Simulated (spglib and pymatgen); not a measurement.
# Yb(ZnAs)$_{2}$ in P-3m1

Space group P-3m1 (No. 164); a = 4.184 Å, b = 4.184 Å, c = 6.965 Å, α = 90.00°, β = 90.00°, γ = 120.00°

| atom | site | symmetry | x | y | z |
|---|---|---|---|---|---|
| Yb | 1a | -3m. | 0.0000 | 0.0000 | 0.0000 |
| Zn | 2d | 3m. | 0.6667 | 0.3333 | 0.3664 |
| As | 2d | 3m. | 0.3333 | 0.6667 | 0.2549 |

Generate every atomic position in the conventional cell.

5 atoms, in fractional coordinates:

```csv
atom,x,y,z
Yb,0.0000,0.0000,0.0000
Zn,0.3333,0.6667,0.6336
Zn,0.6667,0.3333,0.3664
As,0.3333,0.6667,0.2549
As,0.6667,0.3333,0.7451
```

Structure: Materials Project mp-10314, relaxed with DFT. Worked out with spglib and pymatgen to 0.01 Å.
